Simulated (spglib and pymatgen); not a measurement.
This cell was written in a non-standard basis with a shifted origin.

```
GdAgGe
1.0
   10.77423    -6.22050     0.00000
   -3.59141     6.22050     4.24482
    0.00000     0.00000     4.24482
Ag Gd Ge
3 3 3
Direct
  0.62760   0.74444   0.24474
  0.37858   0.74444   0.24474
  0.87662   0.49150   0.49768
  0.62760   0.40976   0.07942
  0.21130   0.16086   0.32832
  0.04390   0.40976   0.07942
  0.29427   0.99346   0.99572
  0.96093   0.99346   0.99572
  0.62760   0.99346   0.49572
```

Task: Determine the space group and list the independent atoms.

Result: Hexagonal, point group -6m2, Pearson symbol hP9; the primitive cell holds 9 atoms. Sites, in one of the equivalent choices of origin:

Space group P-62m (No. 189); a = 7.183 Å, b = 7.183 Å, c = 4.245 Å, α = 90.00°, β = 90.00°, γ = 120.00°

```tsv
atom	site	symmetry	x	y	z
Gd	3f	m2m	0.0000	0.4163	0.0000
Ag	3g	m2m	0.2490	0.2490	0.5000
Ge	1a	-62m	0.0000	0.0000	0.0000
Ge	2d	-6..	0.3333	0.6667	0.5000
```

The structure is the DFT-relaxed one (GGA, GGA+U or r2SCAN) of Materials Project entry mp-9341. Worked out with spglib and pymatgen to 0.01 Å.
